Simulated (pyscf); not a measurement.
Structures and frequencies: ωB97X-D3(BJ)/def2-SVP in PySCF.

SMILES: N[Si](Br)(Br)Br
```xyz
7

N     -1.3194    -0.7113     0.7232
Si     0.3534    -0.9112     0.5133
Br     0.9212    -2.8712     1.3297
Br     0.7993    -0.7847    -1.6350
Br     1.6159     0.5970     1.5232
H     -1.7738    -0.9815     1.5889
H     -1.8323    -0.0072     0.2035
```

Question: How much does it cost (ΔH, 298 K, ωB97M-D3(BJ)/def2-TZVP) to split H₂N–Si(Br)(Br)–Br (SMILES N[Si](Br)(Br)Br) at its N–Si bond into NH₂• + Br–Si•(Br)–Br?

Answer: N–Si to NH₂• + Br–Si•(Br)–Br: 106.6 kcal/mol. The 7 functionals that were run give +98.0 (r²SCAN) to +106.6 kcal/mol (ωB97M-D3(BJ)). Elements up to Kr have no core potential and no relativistic terms here.
